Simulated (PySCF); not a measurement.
The scaffold silaethenyl-X carries different groups X. Gas-phase values, no solvent. One relaxed conformer stands for each flexible species; it need not be the lowest. Strings in code marks are SMILES.

Excitations are Tamm–Dancoff values on a coarser integration grid. The basis has no diffuse functions, so Rydberg states are missing or too high.

A: X = acetyl (`C=[SiH]C(C)=O` (C–Si–C–O torsion 0°))
B: X = propynyl
C: X = mercapto (`C=[SiH]S` (C–Si–S–H torsion 1°))
D: X = bromo (`C=[SiH]Br`)
E: X = isopropyl (`C=[SiH]C(C)C` (C–Si–C–C torsion 125°))
F: X = hydroxy (`C=[SiH]O` (C–Si–O–H torsion 0°))

Task: Rank these by LUMO (lowest first), as PBE0-D3(BJ)/def2-TZVP (PySCF 2.14.0) gives it.

Result: A (-2.17 eV), B (-1.29 eV), D (-1.21 eV), C (-0.86 eV), E (-0.68 eV), F (-0.28 eV)
